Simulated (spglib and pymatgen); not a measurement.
**KMnH₂OF₄ in C2/c**

```cif
data_H16F32K8Mn8O8
_chemical_formula_sum 'K8 Mn8 H16 O8 F32'
_space_group_name_H-M_alt 'C2/c'
_space_group_IT_number 15
_space_group_name_Hall '-C 2yc'
_cell_length_a 13.84742
_cell_length_b 6.36524
_cell_length_c 10.72695
_cell_angle_alpha 90.000
_cell_angle_beta 103.877
_cell_angle_gamma 90.000
loop_
_space_group_symop_operation_xyz
  'x, y, z'
  '-x, -y, -z'
  '-x, y, -z+1/2'
  'x, -y, z+1/2'
  'x+1/2, y+1/2, z'
  '-x+1/2, -y+1/2, -z'
  '-x+1/2, y+1/2, -z+1/2'
  'x+1/2, -y+1/2, z+1/2'
loop_
_atom_site_label
_atom_site_type_symbol
_atom_site_symmetry_multiplicity
_atom_site_Wyckoff_symbol
_atom_site_fract_x
_atom_site_fract_y
_atom_site_fract_z
_atom_site_occupancy
K1 K 8 f 0.07900 0.26020 0.44380 1
Mn1 Mn 4 c 0.25000 0.25000 0.00000 1
Mn2 Mn 4 e 0.00000 0.24320 0.75000 1
H1 H 8 f 0.17930 0.08720 0.19510 1
H2 H 8 f 0.29680 0.10400 0.24450 1
O1 O 8 f 0.23760 0.17520 0.19130 1
F1 F 8 f 0.39960 0.24530 0.06230 1
F2 F 8 f 0.24920 0.03280 0.46230 1
F3 F 8 f 0.06890 0.02940 0.68360 1
F4 F 8 f 0.42550 0.04580 0.30860 1
```

Do the factor-group analysis of the Γ-point phonons.

Point group 2/m, 36 atoms in the primitive cell, 108 modes. Γ = 25Ag + 26Bg + 28Au + 29Bu. Acoustic: Au + 2Bu. IR active: 27Au + 27Bu. Raman active: 25Ag + 26Bg. Silent: none. (Labels as in phonopy's character tables, standard setting.)

Structure: Materials Project mp-505401, relaxed with DFT. By spglib and pymatgen, symprec 0.01 Å.
